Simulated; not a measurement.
Output of an unnamed-code run (abridged):

```
WARN dft: RAYON_NUM_THREADS=1 ignored (pool sized by the plan → 1); use --threads N
Pseudopotentials: kind: paw
Pseudopotential: Cs, paw, valence charge 9
Pseudopotential: F, paw, valence charge 7
Crystal: 2 atoms, lattice volume = 50.949 Å³
Basis set: ecut = 420.4159175005146 eV, 965 PW (Γ), exchange–correlation on 60×60×60 points (8 copies of the dense FFT grid, shifted against one another)
Bands: 12, of which v1, the nominal top of the filled ones, is band 8 counted from 1 (7 counted from 0)
Symmetry: 48 space group operations
Space group: Fm-3m (ITA 225), of the structure as read, at distance tolerance 3.7e-5 Å
k-points: 10 of 125
Initial density: superposition of atomic densities (neutral atoms: chi_scale 0, normalization atom), corrected by the library's trained network
Initial wavefunctions: pseudopotential atomic-orbital guess
Eigensolver: davidson
Functional: x = pbe(κ = 0.804, μ = 0.2195149727645171), c = pbe(β = 0.06672455060314922)
SCF iter   1: F=—  HF=-6481.567469 eV  |F-HF|=—  |Δ(HF+E_count)|=         —  Δρ=1.28e-3  dr2=7.44e-4  ethr=1.77e-3  ⟨swp⟩=4.2  Hψ=655  notcnv=0  defer=16
all-band conjugate gradients solve this SCF's bands
preconditioner: auto → none
SCF iter   2: F=—  HF=-6481.568002 eV  |F-HF|=—  |Δ(HF+E_count)|=   5.33e-4  Δρ=1.73e-3  dr2=1.04e-3  ethr=4.65e-6  ⟨swp⟩=2.0  Hψ=303  notcnv=0  defer=17
SCF iter   3: F=—  HF=-6481.567780 eV  |F-HF|=—  |Δ(HF+E_count)|=   2.21e-4  Δρ=4.28e-4  dr2=7.61e-5  ethr=4.65e-6  ⟨swp⟩=2.0  Hψ=166  notcnv=0  defer=16
SCF iter   4: F=—  HF=-6481.567806 eV  |F-HF|=—  |Δ(HF+E_count)|=   2.53e-5  Δρ=1.75e-4  dr2=1.23e-5  ethr=4.76e-7  ⟨swp⟩=3.0  Hψ=210  notcnv=0  defer=13
iter 5 did not close the SCF: its close was put off for the readings that it lacked (scf_convergence_deferred on its scf_iter line)
SCF iter   5: F=-6481.567814 eV  HF=-6481.567814 eV  |F-HF|=3.29e-7  |Δ(HF+E_count)|=   8.29e-6  Δρ=1.22e-5  dr2=4.84e-8  ethr=7.67e-8  ⟨swp⟩=2.1  Hψ=196  notcnv=0  defer=19
SCF iter   6: F=-6481.567814 eV  HF=-6481.567814 eV  |F-HF|=1.44e-10  |Δ(HF+E_count)|=   3.48e-7  Δρ=1.67e-6  dr2=1.25e-9  ethr=3.03e-10  ⟨swp⟩=5.8  Hψ=766  notcnv=0
SCF 1 converged in 6 iterations: F = -6481.567814 eV  dr2 = 1.25e-9
SCF converged after 6 iterations
Free energy (F): -6481.567814 eV
Harris-Foulkes:  -6481.567814 eV  (|F-HF|=1.44e-10)
Internal energy: -6481.567814 eV  (E = F + TS)
E sigma→0 (E₀):  -6481.567814 eV
Fermi energy:    3.548267 eV
--- Per-component energies (eV) ---
  E_band       = -52.947647
  E_kinetic    = 351.314508
  E_local      = -842.116667  (includes V_loc(G=0)·N_el)
  E_nonlocal   = 103.505871
  E_hartree    = 326.130184
  E_xc         = -256.205171
  E_vxc        = -231.454526  (∫ρ·V_xc dr)
  E_paw        = -5266.990759  (= ΣΔE_a)
  E_vpaw       = -86.458054  (= ΣTr[D̂ρ^β])
  E_aug_tail   = 0.002049  (compensation charges beyond the density's cutoff)
  E_ewald      = -897.207830
  E_smearing   = -0.000000  (= −TS)
  E_closure    = 0.000000  (closes the sum)
  Σ components = -6481.567814   (vs F -6481.567814, Δ=0.00e0)
--- Forces (eV/Å), atoms counted from 1 ---
  atom   1  Cs    -0.00000000    -0.00000000     0.00000000
  atom   2  F      0.00000000     0.00000000    -0.00000000
  max |Σ_I F_I| component: 3.50e-29 eV/Å
--- Stress (GPa, compression-positive) ---
        3.264500      -0.000000       0.000000
        0.000000       3.264500       0.000000
       -0.000000      -0.000000       3.264500
  P = ⅓ Tr σ = 3.2645 GPa (32.645 kbar)
  The stress holds the Pulay correction. Without it, at fixed plane waves, as pw.x and ABINIT print it: P = 3.0354 GPa
--- Band table (eV; the first three rows and the last of 10) ---
  k-point 0: bands = ["-15.9928", "-14.4013", "-1.2063", "-1.2063", "-1.2063", "3.1401", "3.1401", "3.1401", "9.3026", "11.8004", "11.8004", "11.8004"]
  k-point 1: bands = ["-15.8676", "-14.4981", "-1.5534", "-1.2228", "-1.2228", "2.8999", "2.9636", "2.9636", "10.2359", "11.5376", "12.3227", "12.3227"]
  k-point 2: bands = ["-15.6057", "-14.7135", "-2.0753", "-1.2466", "-1.2466", "2.6168", "2.6941", "2.6941", "10.4020", "13.1089", "13.1089", "13.6374"]
  k-point 9: bands = ["-15.5471", "-14.6929", "-2.2792", "-2.0914", "-1.4748", "2.7362", "3.2791", "3.4106", "10.7439", "11.9581", "12.6508", "15.0733"]
```

The structure:

```
CELL_PARAMETERS angstrom
      0.00000     2.94241     2.94241
      2.94241     0.00000     2.94241
      2.94241     2.94241     0.00000
ATOMIC_POSITIONS crystal
  Cs 0.00000 0.00000 0.00000
  F  0.50000 0.50000 0.50000
```

Task: Reconstruct the input of this run.

Result: Other spellings and defaults could give the same log, and not every line can be read from it. The input that was run (DFT, PBE, plane waves, default PAW files):

Input for the unnamed code:
```yaml
crystal:
  lattice:
    - [0.00000000, 2.94241000, 2.94241000]
    - [2.94241000, 0.00000000, 2.94241000]
    - [2.94241000, 2.94241000, 0.00000000]
  atoms:
    - { symbol: Cs, position: [0.00000000, 0.00000000, 0.00000000] }
    - { symbol: F, position: [0.50000000, 0.50000000, 0.50000000] }
basis:
  ecutwfc: 30.9 Ry
kpoints:
  mp_grid: { grid: [5, 5, 5] }
hamiltonian:
  xc: pbe
  pseudopotentials: { kind: paw }
scf:
  occupations: { method: fixed }
output:
  forces: true
  eigenvalues: true
  stress: true
```

The starting cell comes from a database of computed structures (which also holds hypothetical and non-ambient phases and stackings), without a prior relaxation at this level. Its lattice was rescaled by a random factor within 2.5 % of one. With a pressure of about 3 GPa the cell is away from its equilibrium volume at this level. The unnamed code's pressure includes its estimate of the finite-basis (Pulay) stress.

The unnamed code is a quantum-chemistry and plane-wave program.
